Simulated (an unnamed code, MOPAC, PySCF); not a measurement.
Dimer: H2O (SMILES O) (first 3 atoms) with C3H8O (SMILES CC(C)O); geometry from B3LYP-D3(BJ)/def2-TZVP, rigid monomers moved along the line of their centres of mass till H3···O7 is 2.16 Å.
(charge 0, multiplicity 1):
```xyz
15

O     -0.510    -0.250     0.820
H     -0.896     0.489     0.341
H     -0.840    -0.169     1.732
C      1.100    -1.166     4.198
C      0.192     0.006     4.536
C      0.762     1.339     4.092
O     -1.087    -0.130     3.878
H      2.062    -1.063     4.703
H      1.272    -1.213     3.121
H      0.657    -2.112     4.520
H      0.015     0.033     5.618
H      0.070     2.148     4.327
H      0.942     1.332     3.015
H      1.708     1.533     4.600
H     -1.476    -0.975     4.132
```

Counterpoise-corrected where a basis set is named; no monomer relaxation. Rows marked so take none.

Rows in 6-311+G**, 6-31G* carry no dispersion term and start afresh at each structure (6-31G* with six Cartesian d functions). The state reached by AM1, PM3, PM7 isn't checked; PM7 holds dispersion and hydrogen-bond terms.

Codes used: unnamed code; MOPAC for AM1, PM3, PM7 (differences of heats of formation); PySCF for 6-311+G** rows, 6-31G* rows, the dispersion terms. Values without a source in brackets are computed.

Other levels give for the interaction energy: PBE/def2-TZVPPD -21.8; B3LYP/def2-TZVPPD -19.2; B3LYP-D3(BJ)/def2-TZVPPD -25.4; wB97M-V/def2-TZVPPD -24.8 kJ/mol.

Common cheap choices:

```csv
level,interaction energy (kJ/mol)
AM1,-14.0
PM3,-8.6
PM7,-24.3
HF/6-31G*,-19.2
BP86/6-31G* (no counterpoise),-30.4
B3LYP/6-31G*,-21.3
B3LYP/6-311+G** (no counterpoise),-23.0
M06-2X/6-31G* (no counterpoise),-35.7
```
